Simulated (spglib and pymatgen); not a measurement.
# MnIr in P4/mmm

Space group P4/mmm (No. 123); a = b = 2.663 Å, c = 3.664 Å, α = β = γ = 90.00°

| atom | site | symmetry | x | y | z |
|---|---|---|---|---|---|
| Mn | 1d | 4/mmm | 0.5000 | 0.5000 | 0.5000 |
| Ir | 1a | 4/mmm | 0.0000 | 0.0000 | 0.0000 |

Task: How many optical modes are there at Γ, of which symmetry, and which show in IR and Raman spectra?

Result: Point group 4/mmm, 2 atoms in the primitive cell, 6 modes. Γ = 2A2u + 2Eu. Acoustic: A2u + Eu. IR active: A2u + Eu. Raman active: none. Silent: none. (Labels as in phonopy's character tables, standard setting.)

Task: Can this crystal be polar, piezoelectric or chiral, and how many independent tensor components has it?

Result: 
```
Property                                                                               Result
------------------------  -------------------------------------------------------------------
Point group                                                                             4/mmm
Centre of inversion                                                                       yes
Chiral (Sohncke) group                                                                     no
Spontaneous polarisation                                                            forbidden
Dielectric tensor                                       2 independent; non-zero ε11, ε22, ε33
Piezoelectric tensor                                                                 all zero
Elastic tensor            6 independent; non-zero C11, C12, C13, C22, C23, C33, C44, C55, C66
```

(Cartesian frame: a along x, b in the xy plane; Voigt indices.)

Coordinates from mp-2728 of the Materials Project (computed, not measured). By spglib and pymatgen, symprec 0.01 Å.
